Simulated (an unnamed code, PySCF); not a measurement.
Gas-phase reaction in SMILES: N[Si](Br)(Br)Br → Br[Si](Br)Br + [NH2] (NH2) (the N-Si bond at the site shown breaks; other sites are not compared here)
Each molecule is optimised on its own at B3LYP-D3(BJ)/def2-TZVP (unnamed code), one conformer each, not searched for the lowest. Frequencies are from the unnamed code or PySCF.

Quantity: bond dissociation energy (enthalpy at 298 K, with B3LYP-D3(BJ) rigid-rotor harmonic-oscillator terms), in kcal/mol. Cores are frozen in the correlated levels unless marked. Open shells are spin-unrestricted. No spin-orbit coupling. The frozen core is the preceding noble-gas configuration, with the filled d and f shells of earlier blocks. Non-relativistic. CBS marks a two-point X^-3 extrapolation of the correlation energy; Hartree-Fock from the larger set.

```tsv
level	program	bond dissociation energy (kcal/mol)	minus last row
BLYP/def2-TZVPD	unnamed code	90.9	-16.0
LC-wPBE-D4/def2-TZVPD	unnamed code + dftd4	106.3	-0.6
MP2/6-31G*	unnamed code	104.2	-2.7
RI-MP2/def2-QZVPP	unnamed code	112.9	6.0
CCSD/def2-TZVPPD	unnamed code	101.7	-5.2
CCSD/def2-QZVPP	unnamed code	103.7	-3.2
CCSD(T)/CBS(def2-TZVPPD,def2-QZVPPD)	unnamed code	106.9	0.0
```
